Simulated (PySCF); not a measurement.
Gas-phase reaction: MoO3 + 3 F2 ⇌ MoF6 + 3 O

Computed with PySCF (xtb for GFN2) and rigid-rotor harmonic-oscillator thermochemistry at 1 bar. S°(298 K) at PBE0/def2-TZVP differs from the NASA 1993 table for MoO3 (+7 J/mol/K); whether the harmonic model or the table's entry is off was not settled. † marks an energy on the PBE0/def2-TZVP geometry and frequencies; other levels use their own. MP2 freezes the core. Open shells (unrestricted): O (multiplicity 3, electronic degeneracy 9); the rest are closed-shell singlets. GFN2 has no spin-polarisation term. Spin-orbit splitting is ignored; it lowers the true energy and changes the entropy of O. Mo: scalar-relativistic def2 core potential, no spin-orbit coupling. MP2 isn't extrapolated to the basis-set limit; its ΔH°(298 K) is -456.0 kJ in def2-SVP and -388.7 kJ in def2-TZVPP. The harmonic model lacks anharmonicity and excited electronic states, which grow with temperature; levels with a mode under 35 cm⁻¹ are left out. Strong static correlation: MoO3. Soft modes under 120 cm⁻¹ make the harmonic entropy rough for MoF6.

ΔH° and ΔS° at 298 K: BLYP/def2-TZVP† -405 kJ, -54 J/K; GFN2-xTB 199 kJ, -75 J/K; HF/def2-TZVP† -1287 kJ, -54 J/K; MP2/def2-TZVPP† -389 kJ, -54 J/K.

With the heat capacities included, give log10 K (1 bar) at 500, 800, 1200, 1400, 2000 K from BLYP/def2-TZVP†, GFN2-xTB, HF/def2-TZVP†, MP2/def2-TZVPP†.


```tsv
T (K)	BLYP/def2-TZVP†	GFN2-xTB	HF/def2-TZVP†	MP2/def2-TZVPP†
500	39.7	-24.5	131.8	38.0
800	24.3	-16.4	81.8	23.2
1200	15.9	-11.6	54.3	15.2
1400	13.6	-10.2	46.5	13.0
2000	9.5	-7.6	32.5	9.1
```
